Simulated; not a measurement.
Input file for the program: U-CCSD(T)/cc-pV(T+d)Z on H4Si2 (SMILES [SiH2]=[SiH2]), 2S+1 = 3, a spin state set in the input, which need not be the lowest. Files ending in .json are basis or fitting sets from the Basis Set Exchange.

Input for the program:
```yaml
crystal:
  periodic: [false, false, false]
  atoms:
    - {symbol: Si, position_ang: [-1.14132110, -0.20675787, -0.07053323]}
    - {symbol: Si, position_ang: [1.14234325, 0.20692757, -0.05069993]}
    - {symbol: H, position_ang: [-1.94244842, 1.02510419, -0.28254876]}
    - {symbol: H, position_ang: [-1.68843414, -0.94634418, 1.10074007]}
    - {symbol: H, position_ang: [1.94696063, -1.02435505, -0.25262488]}
    - {symbol: H, position_ang: [1.66961182, 0.94321921, 1.13169773]}
basis:
  gaussian:
    orbitals: cc-pV_T+d_Z.json
magnetization: {spin_polarized: true, initial_magnetization: 2}
correlation: {method: ccsd_t, electrons: outside_noble_gas}
scf: {omitted_lower_state_checks: [cluster_reference]}
```

Program output:

```
WARN dft: RAYON_NUM_THREADS=1 ignored (pool sized by the plan → 1); use --threads N
Functional definition: HF
these checks for a lower state are left out or cut short: cluster_reference
integrals: 0.41 GiB planned
780 factors; integrals over basis functions are off by at most 1.0e-3 eV
mean field: 0.37 GiB planned
mean field evaluation 1: about -15785.0561 eV, gradient 9.5e0 eV
mean field evaluation 2: about -15785.0570 eV, gradient 9.5e0 eV
mean field evaluation 4: about -15786.4783 eV, gradient 1.0e0 eV
mean field evaluation 8: about -15786.5032 eV, gradient 1.3e-3 eV
mean field -15786.50317639 eV, -580.1432912560 hartree, gradient 3.5e-6 eV, S^2 2.016325; 0 other end points of the search recorded, 0 dependent functions left out
10 core orbitals not correlated
reference -15786.50317639 eV, -580.1432912560 hartree; 7, 5 occupied and 117, 119 virtual orbitals, 780 factors
second order -5.75212005 eV of doubles, -0.00000000 eV of singles
coupled cluster: 0.90 GiB planned
cycle   1  -6.59558703 eV  change   -8.4e-1 eV  update   7.5e-2
cycle   2  -6.92432427 eV  change   -3.3e-1 eV  update   2.9e-2
cycle   3  -6.94409785 eV  change   -2.0e-2 eV  update   9.5e-3
cycle   4  -6.94182665 eV  change    2.3e-3 eV  update   3.8e-3
cycle   5  -6.94123755 eV  change    5.9e-4 eV  update   1.6e-3
cycle   6  -6.94137622 eV  change   -1.4e-4 eV  update   5.8e-4
cycle   7  -6.94160546 eV  change   -2.3e-4 eV  update   2.5e-4
cycle   8  -6.94167118 eV  change   -6.6e-5 eV  update   9.9e-5
cycle   9  -6.94164439 eV  change    2.7e-5 eV  update   4.7e-5
cycle  10  -6.94164185 eV  change    2.5e-6 eV  update   2.3e-5
cycle  11  -6.94164604 eV  change   -4.2e-6 eV  update   9.4e-6
perturbative correction -0.23671405 eV, -0.0086990809 hartree
Total energy: -15793.68153647 eV, -580.4070911235 hartree
Checks for a lower state left out: cluster_reference
```

The run converged.

Cost: about 12 core-seconds (a rough figure).
